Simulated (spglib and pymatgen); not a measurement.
```cif
data_I40In24Sn8
_chemical_formula_sum 'In24 Sn8 I40'
_space_group_name_H-M_alt 'C2/c'
_space_group_IT_number 15
_space_group_name_Hall '-C 2yc'
_cell_length_a 12.82708
_cell_length_b 12.87374
_cell_length_c 17.83981
_cell_angle_alpha 90.000
_cell_angle_beta 100.607
_cell_angle_gamma 90.000
loop_
_space_group_symop_operation_xyz
  'x, y, z'
  '-x, -y, -z'
  '-x, y, -z+1/2'
  'x, -y, z+1/2'
  'x+1/2, y+1/2, z'
  '-x+1/2, -y+1/2, -z'
  '-x+1/2, y+1/2, -z+1/2'
  'x+1/2, -y+1/2, z+1/2'
loop_
_atom_site_label
_atom_site_type_symbol
_atom_site_symmetry_multiplicity
_atom_site_Wyckoff_symbol
_atom_site_fract_x
_atom_site_fract_y
_atom_site_fract_z
_atom_site_occupancy
In1 In 4 e 0.00000 0.03920 0.25000 1
In2 In 8 f 0.13880 0.39480 0.25110 1
In3 In 4 e 0.00000 0.24440 0.75000 1
In4 In 8 f 0.17540 0.61910 0.02730 1
Sn1 Sn 8 f 0.20280 0.14330 0.08590 1
I1 I 8 f 0.02620 0.22250 0.38660 1
I2 I 8 f 0.25600 0.14820 0.26150 1
I3 I 8 f 0.14660 0.08930 0.60530 1
I4 I 8 f 0.29230 0.38560 0.10360 1
I5 I 8 f 0.44570 0.06940 0.10290 1
```

Problem. Which lines does a powder of this crystal give with Ag Kα radiation (λ = 0.560885 Å)?

Solution. Simulated powder pattern, Ag Kα, λ = 0.560885 Å (kinematic, ideal powder, no thermal factors, no anomalous dispersion; the 30 strongest lines at most, above 1 %, up to 2θ = 30°):

| 2θ (°) | d (Å) | I/Imax (%) | hkl |
|---|---|---|---|
| 8.92 | 3.605 | 20 | (-3 1 3)+(132) |
| 9.37 | 3.433 | 51 | (-1 3 3) |
| 9.42 | 3.417 | 34 | (312) |
| 9.57 | 3.360 | 30 | (223) |
| 9.90 | 3.249 | 69 | (-3 1 4) |
| 9.91 | 3.247 | 93 | (133) |
| 10.00 | 3.218 | 33 | (040) |
| 10.19 | 3.157 | 26 | (-4 0 2) |
| 10.28 | 3.132 | 17 | (115) |
| 10.52 | 3.058 | 21 | (313) |
| 10.86 | 2.962 | 27 | (-2 2 5)+(-3 3 2) |
| 11.01 | 2.922 | 63 | (006) |
| 11.10 | 2.899 | 23 | (-3 1 5) |
| 11.12 | 2.895 | 22 | (134)+(-1 1 6) |
| 11.21 | 2.870 | 100 | (-4 2 1) |
| 11.23 | 2.867 | 97 | (240)+(-2 4 1) |
| 11.77 | 2.736 | 30 | (-1 3 5) |
| 11.81 | 2.725 | 28 | (314)+(421) |
| 14.64 | 2.200 | 17 | (-5 3 1)+(-2 0 8) |
| 14.70 | 2.192 | 23 | (008)+(-1 3 7) |
| 15.08 | 2.138 | 18 | (-2 4 6) |
| 15.47 | 2.084 | 23 | (352)+(-1 5 5) |
| 15.71 | 2.052 | 20 | (-4 2 7) |
| 15.78 | 2.043 | 41 | (-3 5 4)+(425) |
| 15.87 | 2.031 | 21 | (-2 6 1)+(260) |
| 19.22 | 1.680 | 17 | (356)+(-6 0 8) |
| 20.34 | 1.588 | 13 | (373)+(464) |
| 20.47 | 1.579 | 16 | (-3 1 11)+(-8 0 4) |
| 21.34 | 1.515 | 16 | (-1 3 11) |
| 21.36 | 1.513 | 20 | (-6 6 1)+(-6 6 2) |

The structure is the DFT-relaxed one (GGA, GGA+U or r2SCAN) of Materials Project entry mp-28871. Analysis: spglib and pymatgen, 0.01 Å.
